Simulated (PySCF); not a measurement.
C4H2O4. Atoms are numbered in the order given.

```xyz
10

O     -1.6166    -1.6899     0.0000
C     -0.8443    -0.7681     0.0000
C      0.6394    -0.6648     0.0000
O      1.6116    -1.5665     0.0000
C      0.6372     0.7159     0.0000
O      1.5516     1.6690     0.0000
C     -0.8650     0.7963     0.0000
O     -1.6790     1.6739     0.0000
H      1.2125    -2.4528     0.0000
H      2.4425     1.2844     0.0000
```

Coordinates come from a B3LYP-D3(BJ)/def2-SVP optimisation. Other conformers were not sampled.

Method: PBE0/def2-TZVP (PySCF).

ESP charges are fitted to the potential on shells at 1.4 to 2.0 van der Waals radii. Atomic charges (e):

```json
[
 {"atom": "O1", "IAO": "-0.42", "Mulliken": "-0.29", "ESP fit": "-0.41"},
 {"atom": "C2", "IAO": "0.29", "Mulliken": "…", "ESP fit": "0.24"},
 {"atom": "C3", "IAO": "0.12", "Mulliken": "0.16", "ESP fit": "0.05"},
 {"atom": "O4", "IAO": "-0.45", "Mulliken": "…", "ESP fit": "-0.47"},
 {"atom": "C5", "IAO": "0.16", "Mulliken": "0.10", "ESP fit": "0.22"},
 {"atom": "O6", "IAO": "-0.43", "Mulliken": "…", "ESP fit": "-0.49"},
 {"atom": "C7", "IAO": "0.31", "Mulliken": "…", "ESP fit": "0.33"},
 {"atom": "O8", "IAO": "-0.39", "Mulliken": "-0.26", "ESP fit": "-0.40"},
 {"atom": "H9", "IAO": "0.40", "Mulliken": "…", "ESP fit": "0.45"},
 {"atom": "H10", "IAO": "0.39", "Mulliken": "…", "ESP fit": "0.46"}
]
```

Fill in the missing entries. (The exact figures need the calculation; the answer reports its results.)


- C2, Mulliken: 0.15
- O4, Mulliken: -0.37
- O6, Mulliken: -0.34
- C7, Mulliken: 0.14
- H9, Mulliken: 0.36
- H10, Mulliken: 0.34

Computed Mayer and Wiberg (Löwdin basis) orders of the bonds:
```
bond    Mayer  Wiberg
------  -----  ------
O1–C2    2.04    2.71
C2–C3    1.04    1.16
C3–O4    1.20    1.82
C3–C5    1.45    1.53
C5–O6    1.26    1.83
C2–C7    0.90    1.02
C5–C7    0.97    1.13
C7–O8    2.10    2.74
O4–H9    0.85    0.95
O6–H10   0.86    0.96
```
